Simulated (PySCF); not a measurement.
Gas-phase reaction: 2 GaH(CH₃)₂ + 2 H₂O = Ga₂H₆ + 2 C₂H₅OH

Computed with PySCF and rigid-rotor harmonic-oscillator thermochemistry at 1 bar. † marks an energy on the PBE0/def2-TZVP geometry and frequencies. MP2 freezes the core. All species are closed-shell singlets. Ga: all electrons, no relativistic terms. GaH(CH₃)₂, Ga₂H₆: computed as isolated molecules; such fragments, hydroxides, amides, oligomers or adducts are transient or little studied in the gas. MP2 isn't extrapolated to the basis-set limit.

```
level            ΔH°(298 K), kJ
---------------  --------------
BLYP/def2-TZVP†             106
HF/def2-TZVP†                 ?
MP2/def2-TZVPP†             135
PBE0/def2-QZVP†               ?
LDA/def2-TZVP†               29
```

Task: Complete the blanks.

Result: 
- HF/def2-TZVP†, ΔH°(298 K), kJ: 89
- PBE0/def2-QZVP†, ΔH°(298 K), kJ: 100
